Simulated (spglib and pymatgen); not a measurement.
**Sc(P2Ru3)2 structure problem**

This cell was written in a non-standard basis with a shifted origin.

```yaml
crystal:
  lattice:
    - [3.15017, -4.03121, -5.88817]
    - [5.17396, -1.42253, -4.32521]
    - [4.73484, -4.70367, 1.71981]
  atoms:
    - { symbol: P, position: [0.19093, 0.55049, 0.84758] }
    - { symbol: P, position: [0.69093, 0.56971, 0.36680] }
    - { symbol: P, position: [0.69093, 0.56971, 0.80914] }
    - { symbol: P, position: [0.69093, 0.01206, 0.36680] }
    - { symbol: Ru, position: [0.69093, 0.18720, 0.98428] }
    - { symbol: Ru, position: [0.69093, 0.77709, 0.98428] }
    - { symbol: Ru, position: [0.19093, 0.34804, 0.64513] }
    - { symbol: Ru, position: [0.19093, 0.95540, 0.64513] }
    - { symbol: Ru, position: [0.19093, 0.34804, 0.25248] }
    - { symbol: Ru, position: [0.69093, 0.18720, 0.57417] }
    - { symbol: Sc, position: [0.19093, 0.88383, 0.18091] }
```

Determine the space group and list the independent atoms.

Hexagonal, point group -6m2, Pearson symbol hP11; the primitive cell holds 11 atoms. Sites, in one of the equivalent choices of origin:

Space group P-6m2 (No. 187); a = b = 6.8921 Å, c = 3.6529 Å, α = β = 90.00°, γ = 120.00°

| atom | site | symmetry | x | y | z |
|---|---|---|---|---|---|
| Sc | 1a | -6m2 | 0.0000 | 0.0000 | 0.0000 |
| P | 3k | mm2 | 0.1859 | 0.3718 | 0.5000 |
| P | 1e | -6m2 | 0.6667 | 0.3333 | 0.0000 |
| Ru | 3k | mm2 | 0.3933 | 0.1966 | 0.5000 |
| Ru | 3j | mm2 | 0.0716 | 0.5358 | 0.0000 |

Coordinates from mp-1102487 of the Materials Project (computed, not measured). By spglib and pymatgen, symprec 0.01 Å.
